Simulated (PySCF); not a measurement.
SMILES O=[C]C(=O)O, doublet (PBE0/def2-SVP optimised geometry):

```
6

O      2.087    -0.144     0.000
C      0.925    -0.144     0.000
C     -0.471     0.022     0.000
O     -0.960     1.140     0.022
O     -1.148    -1.140    -0.027
H     -2.087    -0.904    -0.023
```

Calculation: unrestricted PBE0/def2-TZVP run with PySCF.

### Question
What are the frontier orbital energies (α orbitals alone; a β orbital can be the lowest empty one) and the dipole moment?

### Answer
HOMO-2 -10.29 eV, HOMO-1 -9.15 eV, HOMO -6.06 eV, LUMO -2.02 eV, LUMO+1 0.97 eV; dipole moment 1.83 D.

On the same geometry PySCF 2.14.0 with unrestricted PBE/def2-TZVP gives HOMO-2 -8.42 eV, HOMO-1 -7.48 eV, HOMO -4.64 eV, LUMO -3.12 eV, LUMO+1 0.05 eV; dipole moment 1.74 D.

Meta-Löwdin charges at PBE0/def2-TZVP: O1 -0.20, C2 0.34, C3 0.41, O4 -0.45, O5 -0.47, H6 0.37.
